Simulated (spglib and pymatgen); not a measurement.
A powder of Zr₆Al₁₆Ir₇ is cubic.

Simulated powder pattern, Fe Kα, λ = 1.93735 Å (kinematic, ideal powder, no thermal factors, no anomalous dispersion; the 18 strongest lines at most, above 1 %, up to 2θ = 90°):

```tsv
2θ (°)	I/Imax (%)
25.77	9.9
30.31	11
31.69	64
36.76	76
40.19	21
45.43	21
48.36	23
52.97	100
55.60	6.1
56.46	7.9
63.05	57
66.21	14
74.53	7.2
78.19	14
80.37	5.2
83.96	9.1
86.82	31
89.67	23
```

Question: Index the lines and give the lattice centring and cell parameters.

Answer: With 1/d² = (h² + k² + l²)/a², the values of sin²θ stand in the ratios 8 : 11 : 12 : 16 : 19 : 24 : 27 : 32 : 35 : 36 : 44 : 48 : 59 : 64 : 67 : 72 : 76 : 80. Centring F, a = b = c = 12.288 Å, α = β = γ = 90.00°. Lines: 25.77° (220), 30.31° (311), 31.69° (222), 36.76° (400), 40.19° (331), 45.43° (422), 48.36° (333)+(511), 52.97° (440), 55.60° (531), 56.46° (442)+(600), 63.05° (622), 66.21° (444), 74.53° (731)+(553), 78.19° (800), 80.37° (733), 83.96° (822)+(660), 86.82° (662), 89.67° (840). The structure behind the pattern has space group Fm-3m (No. 225); the lines alone need not fix it.

The structure is the DFT-relaxed one (GGA, GGA+U or r2SCAN) of Materials Project entry mp-1193568. (spglib and pymatgen; tolerance 0.01 Å.)
